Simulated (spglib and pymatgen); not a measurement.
Y₃Ge₅: orthorhombic, a = 5.7688 Å, b = 17.3692 Å, c = 13.7398 Å, α = 90.00°, β = 90.00°, γ = 90.00°.

### Question
Give the spacings of the planes (2 -2 1) and (1 -1 2) and the angle between them.

### Answer
d(2 -2 1) = 2.685 Å, d(1 -1 2) = 4.282 Å, angle between normals 27.3°; both lie in the zone [-1 -1 0].

### Question
Give the spacings of the planes (0 3 -1) and (123) and the angle between them.

### Answer
d(0 3 -1) = 5.335 Å, d(123) = 3.315 Å, angle between normals 85.9°; both lie in the zone [11 -1 -3].

### Question
Compute d for (212) and (302) and their interplanar angle.

### Answer
d(212) = 2.629 Å, d(302) = 1.852 Å, angle between normals 11.2°; both lie in the zone [2 2 -3].

Coordinates from mp-17118 of the Materials Project (computed, not measured). By spglib and pymatgen, symprec 0.01 Å.
